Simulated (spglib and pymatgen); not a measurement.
LaVGe3: one structure

```yaml
crystal:
  lattice:
    - [6.26062, 0.00000, 0.00000]
    - [-3.13031, 5.42186, 0.00000]
    - [0.00000, 0.00000, 5.67791]
  atoms:
    - { symbol: La, position: [0.66667, 0.33333, 0.25000] }
    - { symbol: La, position: [0.33333, 0.66667, 0.75000] }
    - { symbol: V, position: [0.00000, 0.00000, 0.00000] }
    - { symbol: V, position: [0.00000, 0.00000, 0.50000] }
    - { symbol: Ge, position: [0.80573, 0.61145, 0.75000] }
    - { symbol: Ge, position: [0.19427, 0.38855, 0.25000] }
    - { symbol: Ge, position: [0.19427, 0.80573, 0.25000] }
    - { symbol: Ge, position: [0.80573, 0.19427, 0.75000] }
    - { symbol: Ge, position: [0.38855, 0.19427, 0.75000] }
    - { symbol: Ge, position: [0.61145, 0.80573, 0.25000] }
```

Task: Write the same structure as an XYZ file.

Result: 
```xyz
10
Lattice="6.2606 0.0000 0.0000 -3.1303 5.4219 0.0000 0.0000 0.0000 5.6779" Properties=species:S:1:pos:R:3 pbc="T T T"
La     3.1303     1.8073     1.4195
La     0.0000     3.6146     4.2584
V      0.0000     0.0000     0.0000
V      0.0000     0.0000     2.8390
Ge     3.1303     3.3152     4.2584
Ge     0.0000     2.1067     1.4195
Ge    -1.3059     4.3685     1.4195
Ge     4.4362     1.0533     4.2584
Ge     1.8244     1.0533     4.2584
Ge     1.3059     4.3685     1.4195
```

Structure: Materials Project mp-1078802, relaxed with DFT. Analysis: spglib and pymatgen, 0.01 Å.
